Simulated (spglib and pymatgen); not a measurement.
# CaTi₂MnO₆: a form to analyse

The cell below is in an arbitrary setting: basis, origin, orientation and order of atoms are not standard.

```yaml
crystal:
  lattice:
    - [7.59888, 7.59888, 0.00000]
    - [0.00000, 7.59888, 7.71094]
    - [7.59888, 7.59888, 7.71094]
  atoms:
    - { symbol: Ca, position: [0.26626, 0.98254, 0.10260] }
    - { symbol: Ca, position: [0.71546, 0.98254, 0.15340] }
    - { symbol: Ca, position: [0.21546, 0.98254, 0.65340] }
    - { symbol: Ca, position: [0.76626, 0.98254, 0.60260] }
    - { symbol: Mn, position: [0.74416, 0.48254, 0.62470] }
    - { symbol: Mn, position: [0.18946, 0.48254, 0.17940] }
    - { symbol: Mn, position: [0.74416, 0.48254, 0.12470] }
    - { symbol: Mn, position: [0.18946, 0.48254, 0.67940] }
    - { symbol: O, position: [0.53216, 0.78584, 0.03340] }
    - { symbol: O, position: [0.44676, 0.48224, 0.62110] }
    - { symbol: O, position: [0.22886, 0.17924, 0.14000] }
    - { symbol: O, position: [0.56276, 0.27224, 0.01640] }
    - { symbol: O, position: [0.65966, 0.17944, 0.20920] }
    - { symbol: O, position: [0.56276, 0.69284, 0.59580] }
    - { symbol: O, position: [0.53216, 0.17924, 0.64000] }
    - { symbol: O, position: [0.44676, 0.88024, 0.22310] }
    - { symbol: O, position: [0.93896, 0.68574, 0.72670] }
    - { symbol: O, position: [0.73576, 0.27934, 0.63310] }
    - { symbol: O, position: [0.04906, 0.48224, 0.12110] }
    - { symbol: O, position: [0.44706, 0.48284, 0.12050] }
    - { symbol: O, position: [0.44706, 0.88024, 0.72310] }
    - { symbol: O, position: [0.96276, 0.78564, 0.10300] }
    - { symbol: O, position: [0.93896, 0.27934, 0.13310] }
    - { symbol: O, position: [0.26586, 0.78564, 0.60300] }
    - { symbol: O, position: [0.04906, 0.08484, 0.51850] }
    - { symbol: O, position: [0.35246, 0.27224, 0.51640] }
    - { symbol: O, position: [0.77306, 0.69284, 0.09580] }
    - { symbol: O, position: [0.83546, 0.78584, 0.53340] }
    - { symbol: O, position: [0.04936, 0.08484, 0.01850] }
    - { symbol: O, position: [0.14216, 0.68574, 0.22670] }
    - { symbol: O, position: [0.04936, 0.48284, 0.62050] }
    - { symbol: O, position: [0.96276, 0.17944, 0.70920] }
    - { symbol: Ti, position: [0.23696, 0.48034, 0.38890] }
    - { symbol: Ti, position: [0.72736, 0.97074, 0.89850] }
    - { symbol: Ti, position: [0.72516, 0.48034, 0.88890] }
    - { symbol: Ti, position: [0.23916, 0.99434, 0.37490] }
    - { symbol: Ti, position: [0.72516, 0.97074, 0.39850] }
    - { symbol: Ti, position: [0.23696, 0.99434, 0.87490] }
    - { symbol: Ti, position: [0.23916, 0.48474, 0.88450] }
    - { symbol: Ti, position: [0.72736, 0.48474, 0.38450] }
```

Q: Determine the space group and list the independent atoms.

A: Tetragonal, point group 4mm, Pearson symbol tP40; the primitive cell holds 40 atoms. Sites, in one of the equivalent choices of origin:

Space group P4₂mc (No. 105); a = 7.5989 Å, b = 7.5989 Å, c = 7.7109 Å, α = 90.00°, β = 90.00°, γ = 90.00°

| atom | site | symmetry | x | y | z |
|---|---|---|---|---|---|
| Ca | 2b | 2mm. | 0.5000 | 0.5000 | 0.0490 |
| Ca | 2a | 2mm. | 0.0000 | 0.0000 | 0.4982 |
| Ti | 8f | 1 | 0.2570 | 0.2452 | 0.2823 |
| Mn | 2c | 2mm. | 0.0000 | 0.5000 | 0.0750 |
| Mn | 2c | 2mm. | 0.5000 | 0.0000 | 0.0203 |
| O | 4e | .m. | 0.3031 | 0.5000 | 0.3017 |
| O | 4d | .m. | 0.0000 | 0.2968 | 0.3255 |
| O | 4d | .m. | 0.1967 | 0.0000 | 0.2323 |
| O | 4e | .m. | 0.5000 | 0.2103 | 0.2017 |
| O | 8f | 1 | 0.1987 | 0.3010 | 0.0164 |

The structure is the DFT-relaxed one (GGA, GGA+U or r2SCAN) of Materials Project entry mp-1194928. Worked out with spglib and pymatgen to 0.01 Å.
